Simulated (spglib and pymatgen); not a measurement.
Film: Sm(Mo3S4)2, R-3, hexagonal axes (No. 148), a = b = 9.1436 Å, c = 11.4334 Å, α = β = 90.00°, γ = 120.00°.

Substrate: CaF2, Fm-3m (No. 225), a = b = c = 5.5160 Å, α = β = γ = 90.00°; face (001).

How well do low-index faces of Sm(Mo3S4)2 match CaF2 (001)? Give a small common cell within about 3 % in length and 1 % in angle.

This is not unique; one that fits is lattice matching after Zur and McGill, cells up to 250 Å², about 3 % in length and 1 % in angle, strain as put on the film; geometry alone, chemistry at the interface ignored.

```
film face  film meshes  substrate meshes  area (Å²)  side 1 (Å)  side 2 (Å)  angle (°)  strain 1 (%)  strain 2 (%)
---------  -----------  ----------------  ---------  ----------  ----------  ---------  ------------  ------------
(001)             none                 –          –           –           –          –             –             –
(100)             none                 –          –           –           –          –             –             –
(110)                3                12      182.6       11.03       16.55       90.0          -1.7          +2.6
(012)             none                 –          –           –           –          –             –             –
```

CaF2: The structure is the DFT-relaxed one (GGA, GGA+U or r2SCAN) of Materials Project entry mp-2741.

The structure is the DFT-relaxed one (GGA, GGA+U or r2SCAN) of Materials Project entry mp-978640. (spglib and pymatgen; tolerance 0.01 Å.)
